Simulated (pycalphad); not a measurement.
Source of the numbers: pycalphad with the COST 507 light-alloy database (1999); pressure 1 atm. No gas phase is included, though pure Ti would boil below 3577 °C. These are 1990s assessments: newer ones move some temperatures and phases. Diffusion is slow at the low end, where real alloys seldom reach equilibrium.

**W-0.0391Ti (wt.%): equilibrium cooling sequence**

```tsv
T (°C)	phases above	phases below
3419.4	LIQUID	BCC_A2 + LIQUID
3413.0	BCC_A2 + LIQUID	BCC_A2
```

Changes were sought between steps of 100 K, so a narrower field can be missed.

BCC_A2 is bcc.
